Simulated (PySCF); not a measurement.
Vertical excitations of a molecule FH₅O₂Si₂ from TDA-PBE/def2-SVPD (PySCF 2.14.0), as energy in eV (oscillator strength): 6.81 (0.006), 6.95 (0.002), 7.39 (0.010), 7.43 (0.015), 7.54 (0.006), 7.76 (0.050), 7.92 (0.031), 8.09 (0.009), 8.17 (0.035), 8.21 (0.015). Lowest triplet (TDA): 6.51 eV. Geometry: B3LYP-D3(BJ)/def2-SVP. One conformer was computed; it need not be the lowest.

Task: Which molecule gave these data?
A. O[SiH2]O[SiH2]F
B. O[Si](O)(F)[SiH3]
C. O[Si@@H](F)O[SiH3]
D. O[SiH](O)[SiH2]F

Result: C, O[Si@@H](F)O[SiH3]
